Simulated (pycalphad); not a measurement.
## Phase fractions of Mg-7.11Cr-1.04Al-1.14Cu (at.%)

Source of the numbers: pycalphad with the COST 507 light-alloy database (1999); pressure 1 atm. No gas phase is included, though pure Mg would boil below 1650 K. The database dates from 1999; later assessments differ in places, in temperatures and in the compounds included. Not assessed as a whole: an extrapolation from subsystems, which can miss ternary compounds. Phase fractions are per mole of atoms. Diffusion is slow at the low end, where real alloys seldom reach equilibrium.

```csv
T (K),liquid,bcc,hcp,CUMG2
1650,0.926,0.074,-,-
1600,0.926,0.074,-,-
1550,0.925,0.075,-,-
1500,0.925,0.075,-,-
1450,0.924,0.076,-,-
1400,0.924,0.076,-,-
1350,0.923,0.077,-,-
1300,0.923,0.077,-,-
1250,0.923,0.077,-,-
1200,0.922,0.078,-,-
1150,0.922,0.078,-,-
1100,0.922,0.078,-,-
1050,0.921,0.079,-,-
1000,0.921,0.079,-,-
950,0.921,0.079,-,-
900,0.443,0.080,0.477,-
850,0.140,0.081,0.780,-
800,0.087,0.081,0.833,-
750,-,0.081,0.886,0.033
700,-,0.081,0.885,0.034
650,-,0.081,0.885,0.034
600,-,0.081,0.885,0.034
550,-,0.081,0.884,0.034
500,-,0.081,0.884,0.034
450,-,0.081,0.884,0.034
400,-,0.081,0.884,0.034
350,-,0.081,0.884,0.034
```

Database names, with the compositions (at.%) that they take in these runs: CUMG2: Mg 67 Cu 33.
